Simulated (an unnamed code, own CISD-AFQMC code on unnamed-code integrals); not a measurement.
OSi, SMILES `[O+]#[Si-]` (excited triplet) (charge 0, multiplicity 3). This triplet is an excited state, 3.87 eV above the relaxed singlet at the level frozen-core full CI/6-31g // B3LYP-D3(BJ)/def2-TZVP (unnamed code).

Cartesian coordinates (Å):
```xyz
2

O      0.7870     0.0000     0.0000
Si    -0.7870     0.0000     0.0000
```
Charge 0, spin multiplicity 3.

Frozen-core correlation energies in cc-pVTZ at a geometry from B3LYP-D3(BJ)/def2-TZVP, on an HF energy of -363.71175 Ha (<S^2> = 2.05). Wave-function levels are from the unnamed code, the walk from an own CISD-AFQMC code on the unnamed code integrals (time step 0.005/Ha, trial state from CCSD amplitudes, largest double 0.08).

```tsv
level	correlation energy (mHa)
MP2	-295.5
CCSD	-313.7
CCSD(T)	-329.8
CCSDT(Q)	-333.5
```

Task: What correlation energy does phaseless AFQMC give, and where does it lie among these levels?

Result: -330.3 ± 0.4 mHa (one standard error). AFQMC minus each level: MP2 -34.8 mHa, CCSD -16.6 mHa, CCSD(T) -0.5 mHa, CCSDT(Q) +3.2 mHa.
